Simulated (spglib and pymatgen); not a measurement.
Space group Cmcm (No. 63); a = 4.749 Å, b = 17.075 Å, c = 4.596 Å, α = 90.00°, β = 90.00°, γ = 90.00°

| atom | site | symmetry | x | y | z |
|---|---|---|---|---|---|
| Yb | 4c | m2m | 0.0000 | 0.5982 | 0.2500 |
| Bi | 4c | m2m | 0.0000 | 0.0656 | 0.7500 |
| Bi | 4c | m2m | 0.0000 | 0.2410 | 0.2500 |

### Question
Do the factor-group analysis of the Γ-point phonons.

### Answer
Point group mmm, 6 atoms in the primitive cell, 18 modes. Γ = 3Ag + 3B1g + 3B3g + 3B1u + 3B2u + 3B3u. Acoustic: B1u + B2u + B3u. IR active: 2B1u + 2B2u + 2B3u. Raman active: 3Ag + 3B1g + 3B3g. Silent: none. (Labels as in phonopy's character tables, standard setting.)

The structure is the DFT-relaxed one (GGA, GGA+U or r2SCAN) of Materials Project entry mp-1024947. Worked out with spglib and pymatgen to 0.01 Å.
